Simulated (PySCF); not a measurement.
Excitations are Tamm–Dancoff values on a coarser integration grid. The basis has no diffuse functions, so Rydberg states are missing or too high.

Cartesian coordinates (Å):
SMILES: Cl/C=C\Cl
```xyz
6

Cl    -1.4457     1.3070     0.6603
C     -0.6491    -0.1236     0.1615
C      0.6186    -0.1875    -0.2307
Cl     1.6850     1.1492    -0.3086
H     -1.2634    -1.0142     0.1855
H      1.0547    -1.1310    -0.5319
```
Charge 0, spin multiplicity 1.

### Question
Estimate the T1 excitation (TDA), HOMO–LUMO gap, brightest of the four lowest singlets (TDA), S1 excitation (TDA) and HOMO that PBE-D3(BJ)/def2-TZVP // r2SCAN-D4/def2-TZVP run with PySCF 2.14.0 returns for this input.

### Answer

The T1 excitation (TDA) comes out as 3.97 eV and the HOMO–LUMO gap is 4.72 eV. The brightest of the four lowest singlets (TDA) comes out as 6.38 eV, the S1 excitation (TDA) comes out as 5.81 eV and the HOMO is -6.19 eV.
